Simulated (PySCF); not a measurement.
Gas-phase reaction: 2 GeHF3 + 2 H2 → Ge2H6 + 3 F2

Method: PySCF energies plus ideal-gas RRHO corrections (1 bar). † marks an energy on the PBE0/def2-TZVP geometry and frequencies; other levels use their own. MP2 freezes the core. All species are closed-shell singlets. Ge: all electrons, no relativistic terms. GeHF3: computed as isolated molecules; such fragments, hydroxides, amides, oligomers or adducts are transient or little studied in the gas. MP2 isn't extrapolated to the basis-set limit.

```csv
level,"ΔH°(298 K), kJ"
M06-2X/def2-TZVP†,2075
MP2/def2-SVP†,1984
MP2/def2-TZVPP†,2040
PBE0/def2-QZVP†,[?]
PBE0/def2-SVP†,[?]
PBE0/def2-TZVP,1881
LDA/def2-TZVP†,1853
ωB97M-V/def2-TZVP†,[?]
ωB97X-V/def2-TZVP†,[?]
```

Q: Complete the blanks.

A: 
- PBE0/def2-QZVP†, ΔH°(298 K), kJ: 1899
- PBE0/def2-SVP†, ΔH°(298 K), kJ: 1830
- ωB97M-V/def2-TZVP†, ΔH°(298 K), kJ: 1919
- ωB97X-V/def2-TZVP†, ΔH°(298 K), kJ: 1916
